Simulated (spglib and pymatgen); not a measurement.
**NdSiGe in Imma**

```cif
data_Ge4Nd4Si4
_chemical_formula_sum 'Nd4 Si4 Ge4'
_space_group_name_H-M_alt 'Imma'
_space_group_IT_number 74
_space_group_name_Hall '-I 2b 2'
_cell_length_a 4.13382
_cell_length_b 4.15089
_cell_length_c 15.35926
_cell_angle_alpha 90.000
_cell_angle_beta 90.000
_cell_angle_gamma 90.000
loop_
_atom_site_label
_atom_site_type_symbol
_atom_site_symmetry_multiplicity
_atom_site_Wyckoff_symbol
_atom_site_fract_x
_atom_site_fract_y
_atom_site_fract_z
_atom_site_occupancy
Nd1 Nd 4 e 0.00000 0.25000 0.62052 1
Si1 Si 4 e 0.00000 0.25000 0.03647 1
Ge1 Ge 4 e 0.00000 0.25000 0.20045 1
```

Problem. Decompose the zone-centre vibrations into irreducible representations and say which are IR or Raman active.

Solution. Point group mmm, 6 atoms in the primitive cell, 18 modes. Γ = 3Ag + 3B2g + 3B3g + 3B1u + 3B2u + 3B3u. Acoustic: B1u + B2u + B3u. IR active: 2B1u + 2B2u + 2B3u. Raman active: 3Ag + 3B2g + 3B3g. Silent: none. (Labels as in phonopy's character tables, standard setting.)

The structure is the DFT-relaxed one (GGA, GGA+U or r2SCAN) of Materials Project entry mp-1077182. Analysis: spglib and pymatgen, 0.01 Å.
